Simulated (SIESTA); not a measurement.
SIESTA 5.4.2, DFT, PBE, numerical atomic orbitals DZP, PseudoDojo PBE standard norm-conserving (rewritten from UPF to PSML): InGa3N4, long cell, atoms displaced (from the phase in space group 156, mp-1223879) (N8Ga6In2), 16 atoms. Basis and mesh were picked for this test and aren't claimed converged.

* **cell**: 3.31, 3.31, 21.65 Å; 90, 90, 120°
* **distance to the nearest atom**: 1.88 to 2.08 Å
* **task**: scf
* **k mesh**: 6×6×1
* **PAO.BasisSize**: DZP
* **PAO.EnergyShift**: 0.01 Ry
* **MeshCutoff**: 300 Ry
* **ElectronicTemperature**: 300 K
* **MaxSCFIterations**: 200
* **SCF.DM.Tolerance**: 0.0001
* **Diag.ParallelOverK**: true
* **SolutionMethod**: diagon (default)
* **Diag.Algorithm**: Divide-and-Conquer (default)
* **SCF.H.Tolerance**: 0.001 eV (default)
* **k-points**: 22
* **basis orbitals**: 248
* **electrons**: 144
* **real-space mesh**: 30×30×240

Settings of this run: SCF.Mixer.Method = Pulay, SCF.Mixer.Weight = 0.01, SCF.Mixer.History = 6, SCF.Mix = Hamiltonian, SCF.Mixer.Restart = 0, SCF.Mixer.Variant = stable; 2 ranks.

```
iteration   FreeEng (eV)     dDmax  dHmax (eV)
---------  -------------  --------  ----------
1          -18332.897777  1.569638   12.219969
2          -18334.209063  0.004614   11.792152
3          -18354.104284  0.171705    6.344118
4          -18354.231910  0.032601    7.624992
5          -18354.351439  0.011445    6.918810
6          -18355.123052  0.072223    3.151886
7          -18353.089947  0.098655   11.735453
8          -18354.805721  0.057094    5.501917
9          -18354.858125  0.004680    5.135066
10         -18355.183354  0.024949    2.310924
11         -18355.218700  0.006225    1.920591
12         -18354.738543  0.065207    6.614181
13         -18354.940119  0.011485    5.297651
14         -18355.248425  0.055521    1.376598
…                      …         …           …
20         -18355.290617  0.000916    0.912614
21         -18355.293448  0.002765    0.851840
22         -18355.325159  0.013332    0.678095
23         -18355.331702  0.004419    0.403189
24         -18355.332223  0.000367    0.413386
25         -18355.343176  0.010933    0.185794
26         -18355.343334  0.000359    0.175564
27         -18355.345165  0.005703    0.045216
…                      …         …           …
32         -18355.345439  0.000040    0.014735
33         -18355.345464  0.000555    0.007956
34         -18355.345466  0.000071    0.007377
35         -18355.345474  0.000540    0.004453
36         -18355.345474  0.000005    0.004288
37         -18355.345476  0.000085    0.001579
38         -18355.345476  0.000006    0.001634
39         -18355.345476  0.000067    0.000869
```

It converged after 39 SCF iterations.

### Question
Which change of one setting makes this cycle converge in far fewer steps?

### Answer
Several could match; the one computed here: SCF.Mixer.Weight = 0.25 (13 SCF iterations) or SCF.Mixer.Weight = 0.5 (14 SCF iterations) or SCF.Mixer.Weight = 0.15 (16 SCF iterations), all else kept. The other changes of this size gave: SCF.Mixer.Weight = 0.05 (24); SCF.Mixer.Weight = 0.8 (25). The first change moves the result by: energy equal as printed, forces (largest component) 0.20 meV/Å, pressure 0.0020 GPa. Counts are of single runs.
